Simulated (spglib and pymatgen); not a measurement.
**Na$_{4}$IrO$_{4}$ structure problem**

```
CELL_PARAMETERS angstrom
     -3.54080     3.54080     2.34883
      3.54080    -3.54080     2.34883
      3.54080     3.54080    -2.34883
ATOMIC_POSITIONS crystal
  Na 0.40971 0.19617 0.60588
  Na 0.59029 0.80383 0.39412
  Na 0.80383 0.40971 0.21354
  Na 0.19617 0.59029 0.78646
  Ir 0.00000 0.00000 0.00000
  O  0.74231 0.08580 0.82811
  O  0.25769 0.91420 0.17189
  O  0.91420 0.74231 0.65651
  O  0.08580 0.25769 0.34349
```

Task: Give it as an XYZ file.

Result: 
```xyz
9
Lattice="-3.5408 3.5408 2.3488 3.5408 -3.5408 2.3488 3.5408 3.5408 -2.3488" Properties=species:S:1:pos:R:3 pbc="T T T"
Na     1.3892     2.9014     0.0000
Na     2.1516     0.6394     2.3488
Na    -0.6394     2.1516     2.3488
Na     4.1802     1.3892     0.0000
Ir     0.0000     0.0000     0.0000
O      0.6076     5.2567     0.0000
O      2.9332    -1.7159     2.3488
O      1.7159     2.9332     2.3488
O      1.8249     0.6076     0.0000
```

Coordinates from mp-28698 of the Materials Project (computed, not measured). By spglib and pymatgen, symprec 0.01 Å.
